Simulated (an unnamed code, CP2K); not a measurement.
A CP2K input for a self-consistent single point of Zn2SeS (P1, 4 atoms in the cell) (DFT LDA (Pade form), GPW, DZVP-MOLOPT-SR-GTH basis, GTH-PADE potentials (GTH_POTENTIALS)):

```
&GLOBAL
  PROJECT bulk
  RUN_TYPE ENERGY_FORCE
  PRINT_LEVEL MEDIUM
&END GLOBAL
&FORCE_EVAL
  METHOD Quickstep
  STRESS_TENSOR ANALYTICAL
  &DFT
    BASIS_SET_FILE_NAME BASIS_MOLOPT
    POTENTIAL_FILE_NAME GTH_POTENTIALS
    &QS
      METHOD GPW
      EPS_DEFAULT 1E-10
    &END QS
    &MGRID
      CUTOFF 600
      REL_CUTOFF 60
      NGRIDS 5
    &END MGRID
    &SCF
      SCF_GUESS ATOMIC
      EPS_SCF 1E-7
      MAX_SCF 100
      ADDED_MOS 7
      &DIAGONALIZATION
        ALGORITHM STANDARD
      &END DIAGONALIZATION
      &MIXING
        METHOD BROYDEN_MIXING
        ALPHA 0.2
        NBUFFER 12
      &END MIXING
    &END SCF
    &KPOINTS
      SCHEME MONKHORST-PACK 5 5 4
      GAMMA_CENTERED T
    &END KPOINTS
    &XC
      &XC_FUNCTIONAL PADE
      &END XC_FUNCTIONAL
    &END XC
    &PRINT
      &MO
        EIGENVALUES T
        OCCUPATION_NUMBERS T
        NDIGITS 8
        FILENAME mo
        &EACH
          QS_SCF 0
        &END EACH
        ADD_LAST NUMERIC
      &END MO
      &MULLIKEN ON
      &END MULLIKEN
    &END PRINT
  &END DFT
  &SUBSYS
    &CELL
      A 3.90929000 0.00000000 0.00000000
      B 0.00000000 3.90929000 0.00000000
      C 0.00000000 0.00000000 5.52212000
      PERIODIC XYZ
    &END CELL
    &COORD
      SCALED
      Zn       0.51062400    -0.01130500     0.75630500
      Zn      -0.00608700     0.50903900     0.23498800
      Se       0.00008500    -0.00204500     0.50169500
      S        0.49537800     0.50431100     0.00701200
    &END COORD
    &KIND Zn
      BASIS_SET DZVP-MOLOPT-SR-GTH-q12
      POTENTIAL GTH-PADE-q12
    &END KIND
    &KIND Se
      BASIS_SET DZVP-MOLOPT-SR-GTH-q6
      POTENTIAL GTH-PADE-q6
    &END KIND
    &KIND S
      BASIS_SET DZVP-MOLOPT-SR-GTH-q6
      POTENTIAL GTH-PADE-q6
    &END KIND
  &END SUBSYS
  &PRINT
    &FORCES ON
    &END FORCES
    &STRESS_TENSOR ON
    &END STRESS_TENSOR
  &END PRINT
&END FORCE_EVAL
```

**Question.** Write the same calculation as an input for the unnamed code.

**Answer.** One input that does it (others would too):

Input for the unnamed code:
```yaml
# Zn2SeS
crystal:
  lattice:
    - [3.90929000, 0.00000000, 0.00000000]
    - [0.00000000, 3.90929000, 0.00000000]
    - [0.00000000, 0.00000000, 5.52212000]
  atoms:
    - { symbol: Zn, position: [0.51062400, -0.01130500, 0.75630500] }
    - { symbol: Zn, position: [-0.00608700, 0.50903900, 0.23498800] }
    - { symbol: Se, position: [0.00008500, -0.00204500, 0.50169500] }
    - { symbol: S, position: [0.49537800, 0.50431100, 0.00701200] }
kpoints:
  mp_grid: { grid: [5, 5, 4] }
hamiltonian:
  xc: lda
  pseudopotentials: { paw: { folder: ./paw }, kind: paw }
scf:
  occupations: { method: fixed }
output:
  forces: true
  eigenvalues: true
  stress: true
```

Basis settings and potentials, where a program has them, do not carry over. This input uses DFT, LDA (PW92), plane waves, PAW files made with PBE. LDA parametrisations can differ slightly between programs.

The starting cell comes from a database of computed structures (which also holds hypothetical and non-ambient phases and stackings), without a prior relaxation at this level. Its atoms were displaced at random from the sites of space group no. 115.
